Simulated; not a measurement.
The gradient vanishes at this geometry of [Ga(Me)3]+.

```xyz
13

Ga    -0.4174     0.0862    -0.2732
C     -1.3853    -1.5562     0.0162
H     -0.7507    -2.4155    -0.2068
H     -2.2591    -1.5662    -0.6400
H     -1.7132    -1.6124     1.0563
C     -0.0440     1.8485    -0.9606
H      0.9376     1.8705    -1.4367
H     -0.0636     2.5740    -0.1446
H     -0.8124     2.1069    -1.6935
C      1.5272    -0.3104     1.0144
H      1.7827     0.7099     1.2810
H      2.0884    -0.7779     0.2083
H      1.1099    -0.9574     1.7790
```
Charge +1, spin multiplicity 2.

### Question
A frequency calculation with PBE0/def2-TZVP, unrestricted as run follows. What does it show?

### Answer
Minimum. Vibrational wavenumbers (cm⁻¹): 44, 83, 85, 114, 142, 144, 231, 418, 422, 537, 648, 680 (the lowest ones). At this point <S²> = 0.75.
